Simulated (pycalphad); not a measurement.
Computed with pycalphad from the COST 507 light-alloy database (1999), at 1 atm. The data set is of 1999 and partly superseded.

### Question
How does the equilibrium phase assembly of Zn-77.25Mg (at.%) change on cooling from 1150 K to 350 K?

### Answer
```json
[
 {"T (K)": "701.5", "phases above": "LIQUID", "phases below": "HCP_A3 + LIQUID"},
 {"T (K)": "614.2", "phases above": "HCP_A3 + LIQUID", "phases below": "HCP_A3 + MG7ZN3"},
 {"T (K)": "595 ± 5", "phases above": "HCP_A3 + MG7ZN3", "phases below": "HCP_A3 + MGZN"}
]
```
Changes were sought between steps of 40 K, so a narrower field can be missed.

Database names, with the compositions (at.%) that they take in these runs: MGZN: Zn 52 Mg 48. HCP_A3 is hcp.
